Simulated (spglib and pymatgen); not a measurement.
## Gd₂Mn₁₇C₃: one structure

A powder of Gd₂Mn₁₇C₃ is trigonal.

Simulated powder pattern, Ag Kα, λ = 0.560885 Å (kinematic, ideal powder, no thermal factors, no anomalous dispersion; the 18 strongest lines at most, above 1 %, up to 2θ = 30°):

| 2θ (°) | I/Imax (%) |
|---|---|
| 10.76 | 43 |
| 11.17 | 16 |
| 11.72 | 21 |
| 12.97 | 38 |
| 13.46 | 37 |
| 14.98 | 78 |
| 15.11 | 100 |
| 15.41 | 26 |
| 15.48 | 33 |
| 15.53 | 11 |
| 16.88 | 14 |
| 21.34 | 27 |
| 21.44 | 21 |
| 21.56 | 20 |
| 21.61 | 19 |
| 23.88 | 13 |
| 26.11 | 17 |
| 26.76 | 14 |

Task: What lattice and cell parameters give these lines?

Result: Centring R, a = b = 8.6030 Å, c = 12.4951 Å, α = β = 90.00°, γ = 120.00°. Lines: 10.76° (1 1 -2 3), 11.17° (1 0 -1 4), 11.72° (2 1 -3 1), 12.97° (3 0 -3 0), 13.46° (0 2 -2 4), 14.98° (2 2 -4 0), 15.11° (3 0 -3 3)+(0 3 -3 3), 15.41° (2 1 -3 4), 15.48° (0006), 15.53° (2 0 -2 5), 16.88° (2 2 -4 3), 21.34° (1 4 -5 3)+(4 1 -5 3), 21.44° (2 1 -3 7), 21.56° (3 2 -5 4), 21.61° (2 2 -4 6), 23.88° (3 3 -6 3), 26.11° (6 0 -6 0), 26.76° (3 0 -3 9)+(0 3 -3 9). The structure behind the pattern has space group R-3m, hexagonal axes (No. 166); the lines alone need not fix it.

The structure is the DFT-relaxed one (GGA, GGA+U or r2SCAN) of Materials Project entry mp-1193010. (spglib and pymatgen; tolerance 0.01 Å.)
